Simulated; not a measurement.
# NMR shift of metallic HfRh from a Zeeman field

Aim: the contact shift that conduction electrons give to the nuclei of HfRh, and how far it is converged.

Program: an electronic-structure code. Level of theory: DFT, PBE, plane-wave PAW, default files (PAW set soft_2), collinear spin, scalar-relativistic. Results are calculated unless marked as measured.

## (1) Starting point

It takes space group Pm-3m (No. 221, cubic). The conventional cell has a = 3.227 Å, b = 3.227 Å, c = 3.227 Å, α = 90.00°, β = 90.00°, γ = 90.00°. Hf has 8 Rh at 2.79 Å nearest. Nearest to Rh lie 8 Hf at 2.79 Å. Farther neighbours are not listed.

Structure file:

```cif
data_structure
_symmetry_space_group_name_H-M 'Pm-3m'
_symmetry_Int_Tables_number 221
_cell_length_a 3.2270
_cell_length_b 3.2270
_cell_length_c 3.2270
_cell_angle_alpha 90.000
_cell_angle_beta 90.000
_cell_angle_gamma 90.000
_cell_volume 33.60
loop_
_atom_site_label
_atom_site_type_symbol
_atom_site_symmetry_multiplicity
_atom_site_Wyckoff_symbol
_atom_site_fract_x
_atom_site_fract_y
_atom_site_fract_z
_atom_site_occupancy
Hf1 Hf 1 a 0.00000 0.00000 0.00000 1
Rh1 Rh 1 b 0.50000 0.50000 0.50000 1
```

The cell is an entry of the Crystallography Open Database; it need not be the form that is stable at ambient conditions.

## (2) Applying a field to the spins

A field acting on the spins alone polarises the electrons at the Fermi level, and through exchange the cores. The spin density that this leaves at a nucleus gives the contact field (2μ₀/3) μB ρ_s, and its ratio to B is the isotropic contact shift K; the spin-dipolar anisotropy is not included. The field, 400 T, is far above laboratory fields so that the moment stands clear of numerical noise; it splits the spins by 46 meV, against a smearing of 100 meV. The net moment comes from states near the Fermi level, so the mesh must be dense.

The input, input.yaml:

```yaml
crystal:
  lattice:
    - [3.227, 0.0, 0.0]
    - [0.0, 3.227, 0.0]
    - [0.0, 0.0, 3.227]
  atoms:
    - { symbol: Hf, position: [0.0, 0.0, 0.0] }
    - { symbol: Rh, position: [0.5, 0.5, 0.5] }
kpoints:
  mp_grid: { grid: [17, 17, 17] }
scf:
  lower_state_search: "off"
  occupations: { method: fermi_dirac, width: 0.1 }
  convergence: { dr2_threshold: 1.0e-10 }
hamiltonian:
  xc: pbe
output:
  efg: { contact_densities: true, quadrupole_moments_barn: { Hf: 3.365 } }
  forces: false
  dos: { de: 0.02 }
  write_density: true
  write_potential: true
  elf: true
  volumetric_format: npy
magnetization:
  spin_polarized: true
  magnetic_field: 400
```

The run is started by

```
$ dft run input.yaml --threads 4 --pin off --max-ram 8192MiB --backend cpu --events-out ev --progress --plain --runs-dir out
```

Numbers of over 12 decimals in the logs are rounded to 6 here.

Output:

```text
[a pick of lines, long numbers rounded; other set-up, energy and force rows are left out]
Functional definition: PBE
Basis set: ecut = 420 eV, 691 PW (Γ)
Symmetry: 48 space group operations
k-points: 165 of 4913
SCF iter   1: F=—  HF=-22134.919724 eV  |F-HF|=—  |Δ(HF+E_count)|=         —  Δρ=1.90e-1 (↑1.89e-1 ↓1.90e-1)  dr2=8.20e1  dr2_m=2.49e-4  M=0.043 μB ∫|m|=0.043 μB  β_m=1.00  ethr=3.10e-3  ⟨swp⟩=4.8  Hψ=32790  notcnv=0
preconditioner: auto → Kerker (q_TF=auto, 2.843 Å⁻¹)  [metal: Δε(μ)=0.015 eV  Ē_g=17.967 eV  σ=0.100 eV  W_gap=0.04  n_scr=18 (ndim 8)  ℏωp=36.8 eV  f_vac=0.000  D(μ)=1.84/eV (n_scr^D=18)]
SCF iter   2: F=—  HF=-22125.851826 eV  |F-HF|=—  |Δ(HF+E_count)|=    9.07e0  Δρ=2.45e-2 (↑2.35e-2 ↓2.45e-2)  dr2=1.01e0  dr2_m=2.70e-4  M=0.059 μB ∫|m|=0.059 μB  β_m=1.00  ethr=3.10e-3  ⟨swp⟩=3.0  Hψ=22135  notcnv=0  defer=10
SCF iter   3: F=—  HF=-22124.246015 eV  |F-HF|=—  |Δ(HF+E_count)|=    1.61e0  Δρ=4.96e-2 (↑4.58e-2 ↓4.96e-2)  dr2=2.43e-1  dr2_m=6.47e-1  M=2.066 μB ∫|m|=2.066 μB  ethr=2.35e-3  ⟨swp⟩=2.9  Hψ=19357  notcnv=0  defer=25
SCF iter   4: F=—  HF=-22125.513488 eV  |F-HF|=—  |Δ(HF+E_count)|=         —  Δρ=3.09e-2 (↑3.06e-2 ↓3.09e-2)  dr2=9.31e-2  dr2_m=2.44e-1  M=0.719 μB ∫|m|=0.721 μB  β_m=0.30  ethr=5.64e-4  ⟨swp⟩=2.2  Hψ=13119  notcnv=0  defer=60
SCF iter   5: F=—  HF=-22125.656191 eV  |F-HF|=—  |Δ(HF+E_count)|=   1.43e-1  Δρ=2.72e-2 (↑2.29e-2 ↓2.72e-2)  dr2=5.51e-2  dr2_m=1.63e-1  M=0.589 μB ∫|m|=0.591 μB  β_m=0.30  ethr=2.16e-4  ⟨swp⟩=2.5  Hψ=13682  notcnv=0  defer=62
SCF iter   6: F=—  HF=-22125.748900 eV  |F-HF|=—  |Δ(HF+E_count)|=   9.27e-2  Δρ=2.23e-2 (↑1.81e-2 ↓2.23e-2)  dr2=3.99e-2  dr2_m=1.07e-1  M=0.489 μB ∫|m|=0.491 μB  β_m=0.30  ethr=1.28e-4  ⟨swp⟩=2.0  Hψ=9955  notcnv=0  defer=62
SCF iter   7: F=—  HF=-22125.829493 eV  |F-HF|=—  |Δ(HF+E_count)|=   8.06e-2  Δρ=1.59e-2 (↑1.59e-2 ↓1.41e-2)  dr2=4.29e-3  dr2_m=6.81e-2  M=0.415 μB ∫|m|=0.417 μB  β_m=0.30  ethr=9.27e-5  ⟨swp⟩=2.0  Hψ=18458  notcnv=0  defer=63
SCF iter   8: F=—  HF=-22125.850211 eV  |F-HF|=—  |Δ(HF+E_count)|=   2.07e-2  Δρ=1.24e-2 (↑1.24e-2 ↓1.22e-2)  dr2=2.55e-3  dr2_m=4.58e-2  M=0.348 μB ∫|m|=0.350 μB  β_m=0.30  ethr=9.97e-6  ⟨swp⟩=1.2  Hψ=10669  notcnv=0  defer=63
SCF iter   9: F=—  HF=-22125.862944 eV  |F-HF|=—  |Δ(HF+E_count)|=   1.27e-2  Δρ=1.01e-2 (↑1.01e-2 ↓9.58e-3)  dr2=6.47e-4  dr2_m=2.97e-2  M=0.300 μB ∫|m|=0.302 μB  β_m=0.30  ethr=5.92e-6  ⟨swp⟩=2.0  Hψ=16197  notcnv=0  defer=63
SCF iter  10: F=—  HF=-22125.872017 eV  |F-HF|=—  |Δ(HF+E_count)|=   9.07e-3  Δρ=8.18e-3 (↑8.06e-3 ↓8.18e-3)  dr2=2.18e-4  dr2_m=2.02e-2  M=0.257 μB ∫|m|=0.258 μB  β_m=0.54  ethr=1.50e-6  ⟨swp⟩=2.0  Hψ=15957  notcnv=0  defer=63
[...]
SCF iter  14: F=—  HF=-22125.890488 eV  |F-HF|=—  |Δ(HF+E_count)|=   6.89e-6  Δρ=9.62e-5 (↑9.62e-5 ↓4.33e-5)  dr2=7.35e-6  dr2_m=4.91e-7  M=0.064 μB ∫|m|=0.064 μB  β_m=0.70  ethr=2.07e-8  ⟨swp⟩=2.0  Hψ=16010  notcnv=0  defer=59
SCF iter  15: F=—  HF=-22125.890216 eV  |F-HF|=—  |Δ(HF+E_count)|=         —  Δρ=1.03e-3 (↑1.03e-3 ↓1.01e-3)  dr2=7.69e-7  dr2_m=3.18e-4  M=0.041 μB ∫|m|=0.041 μB  β_m=0.70  ethr=1.71e-8  ⟨swp⟩=5.1  Hψ=29177  notcnv=0  defer=38
SCF iter  16: F=—  HF=-22125.890391 eV  |F-HF|=—  |Δ(HF+E_count)|=   1.75e-4  Δρ=6.08e-4 (↑5.84e-4 ↓6.08e-4)  dr2=5.22e-7  dr2_m=1.09e-4  M=0.051 μB ∫|m|=0.051 μB  β_m=0.85  ethr=1.79e-9  ⟨swp⟩=2.0  Hψ=19302  notcnv=0  defer=38
SCF iter  17: F=—  HF=-22125.890485 eV  |F-HF|=—  |Δ(HF+E_count)|=   9.38e-5  Δρ=1.17e-4 (↑1.17e-4 ↓4.98e-5)  dr2=1.06e-5  dr2_m=8.15e-7  M=0.064 μB ∫|m|=0.064 μB  β_m=0.75  ethr=1.21e-9  ⟨swp⟩=3.0  Hψ=22953  notcnv=0  defer=38
SCF iter  18: F=—  HF=-22125.890483 eV  |F-HF|=—  |Δ(HF+E_count)|=   1.67e-6  Δρ=4.75e-5 (↑2.15e-5 ↓4.75e-5)  dr2=7.62e-7  dr2_m=3.04e-7  M=0.065 μB ∫|m|=0.065 μB  β_m=0.79  ethr=1.21e-9  ⟨swp⟩=2.6  Hψ=16984  notcnv=0  defer=38
SCF iter  19: F=—  HF=-22125.890483 eV  |F-HF|=—  |Δ(HF+E_count)|=   1.57e-7  Δρ=1.30e-5 (↑6.32e-6 ↓1.30e-5)  dr2=3.67e-8  dr2_m=2.64e-8  M=0.065 μB ∫|m|=0.065 μB  β_m=0.90  ethr=1.21e-9  ⟨swp⟩=2.1  Hψ=14476  notcnv=0  defer=38
SCF iter  20: F=—  HF=-22125.890483 eV  |F-HF|=—  |Δ(HF+E_count)|=   4.58e-8  Δρ=4.04e-6 (↑4.04e-6 ↓2.73e-6)  dr2=2.46e-9  dr2_m=2.97e-9  M=0.065 μB ∫|m|=0.065 μB  β_m=0.78  ethr=8.53e-11  ⟨swp⟩=2.0  Hψ=15477  notcnv=0  defer=38
SCF iter  21: F=—  HF=-22125.890483 eV  |F-HF|=—  |Δ(HF+E_count)|=   1.41e-9  Δρ=1.43e-6 (↑1.29e-6 ↓1.43e-6)  dr2=9.50e-11  dr2_m=5.38e-10  M=0.065 μB ∫|m|=0.065 μB  β_m=0.89  ethr=1.00e-12  ⟨swp⟩=3.1  Hψ=33385  notcnv=0
SCF iter  22: F=-22125.890483 eV  HF=-22125.890483 eV  |F-HF|=1.82e-11  |Δ(HF+E_count)|=   1.29e-9  Δρ=2.23e-7 (↑2.23e-7 ↓2.08e-7)  dr2=1.36e-12  dr2_m=1.34e-11  M=0.065 μB ∫|m|=0.065 μB  β_m=0.94  ethr=1.00e-12  ⟨swp⟩=3.0  Hψ=23713  notcnv=0
SCF iter  23: F=-22125.890483 eV  HF=-22125.890483 eV  |F-HF|=3.64e-12  |Δ(HF+E_count)|=  4.73e-11  Δρ=4.77e-8 (↑3.39e-8 ↓4.77e-8)  dr2=7.78e-13  dr2_m=3.79e-13  M=0.065 μB ∫|m|=0.065 μB  ethr=1.00e-12  ⟨swp⟩=1.5  Hψ=21496  notcnv=0
SCF converged after 23 iterations
Magnetization: 0.0648 μB (21.5324 up, 21.4676 down)
Absolute magnetization: 0.0649 μB (∫|ρ↑−ρ↓|, with the PAW one-centre terms)
Per-site moments (μB) at R_I (Å): [(0.015879, 1.152799), (0.033738, 1.152799)]
Free energy (F): -22125.890483 eV
Fermi energy:    22.979087 eV
--- PAW observables at the nuclei: V_zz in 10²¹ V/m², potentials from the cell's mean, atoms counted from 1 ---
  atom   1  Hf V_zz =    -0.000000   η = 0.0000   by run symmetry: forbidden   C_q = -0.0000 MHz
            electrostatic potential = -14187.003608 V   contact ρ = 7528679.380614 e/Å³   contact ρ_s (e/Å³): all electrons +0.143525, valence +0.145141
  atom   2  Rh V_zz =    -0.000000   η = 0.0000   by run symmetry: forbidden
            electrostatic potential = -7029.166061 V   contact ρ = 789902.954371 e/Å³   contact ρ_s (e/Å³): all electrons +0.547854, valence +0.599561
--- Band table (eV; the first three rows and the last of 330) ---
  k-point 0 ↑: bands = ["-55.8856", "-39.4055", "-23.7831", "-23.7831", "-23.7831", "-7.9298", "-7.9298", "-7.9298", "10.6691", "10.6691", "10.6691", "10.6811", "10.6811", "10.6811", "10.6929", "14.6865", "17.5603", "17.5603", "20.4031", "20.4031", "20.4031", "24.2825", "24.2825", "28.0471", "28.0471", "28.0471", "30.9324", "30.9324"]
  k-point 1 ↑: bands = ["-55.8855", "-39.4050", "-23.7848", "-23.7828", "-23.7828", "-7.9436", "-7.9292", "-7.9292", "10.6683", "10.6696", "10.6696", "10.6796", "10.6813", "10.6813", "10.6924", "14.7618", "17.5941", "17.6124", "20.3955", "20.3955", "20.4203", "24.2100", "24.3076", "27.7228", "27.7228", "28.0068", "30.6871", "31.3287"]
  k-point 2 ↑: bands = ["-55.8852", "-39.4036", "-23.7899", "-23.7821", "-23.7821", "-7.9831", "-7.9277", "-7.9277", "10.6659", "10.6705", "10.6705", "10.6754", "10.6821", "10.6821", "10.6908", "14.9836", "17.6941", "17.7620", "20.3747", "20.3747", "20.4703", "24.0003", "24.3710", "27.0451", "27.0451", "27.8913", "30.0712", "32.2203"]
  k-point 164 ↓: bands = ["-55.8056", "-39.3040", "-23.7574", "-23.7573", "-23.7573", "-8.1813", "-8.1813", "-8.1806", "10.7127", "10.7127", "10.7127", "10.7147", "10.7441", "10.7441", "10.7442", "19.2477", "19.3112", "19.3112", "20.7168", "20.7168", "20.7540", "22.0179", "22.0179", "28.7976", "28.7976", "29.1774", "31.2119", "32.0912"]
```

The job ended after 26 s (4 threads of Intel Xeon at 2.50GHz (Skylake/Cascade Lake), shared host; peak memory 0.6 GiB; 84 s of CPU time).

The moment is 0.0648 μB a cell, a spin susceptibility of 45.2 × 10⁻⁶ emu per mole of atoms. With 7.769 T for 1 e/Å³:

```
site  nucleus  contact shift (ppm)  from valence states  rest (mostly cores)
  Hf    177Hf                 2790                 2820                  -31
  Rh    103Rh                10600                11600                -1000
```

The split depends on the files: semicore shells that they treat as valence count in the first part.

Spin density in the ac plane at fractional y = 0.000, with atoms of Hf within 0.2 Å of it.

Ten even steps from '0' (0.25 × 1e-3 e/Å³) to '9' (2.87 × 1e-3 e/Å³):
```
66699754444579966
66787644334467876
99876433223346789
99764322112234679
87643211001123467
65432100000012345
44432100000012344
44321000000001234
44321000000001234
44432100000012344
65432100000012345
87643211001123467
99764322112234679
99876433223346789
66787644334467876
66699754444579966
76699864444689966
```
Columns run along a (3.2 Å), rows up along c (3.2 Å). Atoms in or near the plane, at fractional coordinates: Hf at (0.00, 0.00).

## (3) Is the response linear?

The shift is a ratio that holds only while the moment grows in step with the field, so the field is doubled.

Edit input.yaml of step 2 so:

```diff
@@ -19,9 +19,4 @@
   forces: false
-  dos: { de: 0.02 }
-  write_density: true
-  write_potential: true
-  elf: true
-  volumetric_format: npy
 magnetization:
   spin_polarized: true
-  magnetic_field: 400
+  magnetic_field: 800
```

Output:

```text
[a pick of lines, long numbers rounded; other set-up, energy and force rows are left out]
[...]
Basis set: ecut = 420 eV, 691 PW (Γ)
[... 1 set-up line left out ...]
k-points: 165 of 4913
[...]
SCF converged after 18 iterations
Magnetization: 0.1295 μB (21.5647 up, 21.4353 down)
Absolute magnetization: 0.1297 μB (∫|ρ↑−ρ↓|, with the PAW one-centre terms)
Per-site moments (μB) at R_I (Å): [(0.031658, 1.152799), (0.067589, 1.152799)]
Free energy (F): -22125.892732 eV
Fermi energy:    22.977591 eV
[...]
atom   1  Hf V_zz =    +0.000000   η = 0.0000   by run symmetry: forbidden   C_q = +0.0000 MHz
[...]
atom   2  Rh V_zz =    -0.000000   η = 0.0000   by run symmetry: forbidden
[...]
```

Elapsed: 18 s, on 4 threads; peak memory 0.59 GiB; 58 s of CPU time.

The moment goes from 0.0648 to 0.129 μB, a factor of 2.00, and the shift of Hf from 2790 to 2780 ppm. The response is linear on all sites, to 3 % of the larger of shift and valence part or 3 ppm; the largest move is +28 ppm, on Rh.

## (4) How settled the numbers are

Each row names what differs in the settings from the first run, the PAW files staying the same unless named (PBE, default files (PAW set soft_2), mesh 17×17×17, fermi dirac smearing of 0.1 eV, cutoff 420 eV, 400 T). Shifts in ppm; times on 4 threads of Intel Xeon at 2.50GHz (Skylake/Cascade Lake), shared host.

```
                      run   time  χ_s (10⁻⁶ emu/mol)    Hf     Rh
                first run   26 s                45.2  2790  10600
     fermi dirac 0.025 eV   21 s                43.5  2920   9020
      fermi dirac 0.05 eV   22 s                44.5  2780   9890
          gaussian 0.1 eV   23 s                44.3  2790   9670
JTH files, cutoff 2100 eV  2 min                45.0  2890  10900
           volume × 1.040   20 s                48.3  2990  11000
```

## (5) Summary of results

```yaml
177hf_contact_shift: 2790 ppm
103rh_contact_shift: 10600 ppm
spin_susceptibility: 45.2 × 10⁻⁶ emu per mole of atoms
```

In words: The spin part of the Knight shift is 2790 ppm on Hf and 10600 ppm on Rh in the first run. For its size, with shifts under 60 ppm counted as 60, Rh moves most with the settings. Another form of smearing at the same width (gaussian) changes the shift of Rh by -9 %; it is narrower in effect than Fermi-Dirac smearing, so mesh noise enters. No row of the table has a finer mesh on this cell, so the value may still hold a sampling error. Narrowing the smearing to 0.025 eV on the same mesh changes the shift of Rh by -15 %; a narrower smearing also needs a finer mesh, so this mixes a real change with noise. Other files change the shift of Rh by +2 % (JTH files, with their own cutoff). Over the rows of this table on the first cell the shift spans 2780 to 2920 ppm on Hf and 9020 to 10900 ppm on Rh. 1 further run of this session (failed, refused or on trial settings) is not shown. The orbital shift is left out; on d- and f-block metals such as Hf and Rh it can be large. Spin-orbit coupling is missing.

[Logs are printed without paths, hosts, clocks, repeated set-up lines and the standing remarks that a program may print on its own settings, such as how far it seeks lower states.]

[Hosts, paths, dates, database ids (printed as entryN), source tags and the programs' standing remarks are cut or masked in the printed files.]
